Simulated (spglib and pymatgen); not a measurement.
Simulated powder pattern, Cu Kα1, λ = 1.54056 Å (kinematic, ideal powder, no thermal factors, no anomalous dispersion; the 14 strongest lines at most, above 1 %, up to 2θ = 90°):

```
2θ (°)  I/Imax (%)
------  ----------
16.50           96
23.42           22
24.28          100
26.23           49
31.32           12
31.82           58
32.64           38
33.36           22
39.89           44
41.69           21
46.41           13
49.75           13
55.53           11
58.04           18
```

Task: Which structure gives this pattern?
A. LiGa(SiO3)2, P2₁/c (No. 14), a = 9.2835 Å, b = 8.7265 Å, c = 5.3148 Å, α = γ = 90.00°, β = 101.82°
B. NaGa(SeO3)2, Pnma (No. 62), a = 12.6942 Å, b = 5.4030 Å, c = 7.9640 Å, α = β = γ = 90.00°
C. LiGa(SeO3)2, I-42d (No. 122), a = b = 10.7340 Å, c = 10.0195 Å, α = β = γ = 90.00°
D. LiFe(SeO3)2, I-42d (No. 122), a = b = 10.8486 Å, c = 10.1569 Å, α = β = γ = 90.00°

Result: C, LiGa(SeO3)2, I-42d (No. 122), a = b = 10.7340 Å, c = 10.0195 Å, α = β = γ = 90.00°

Other candidates: NaGa(SeO3)2, DFT-relaxed, Materials Project mp-1202879; LiFe(SeO3)2, DFT-relaxed, Materials Project mp-558555; LiGa(SiO3)2, DFT-relaxed, Materials Project mp-6241.

Structure: Materials Project mp-1198930, relaxed with DFT. Worked out with spglib and pymatgen to 0.01 Å.
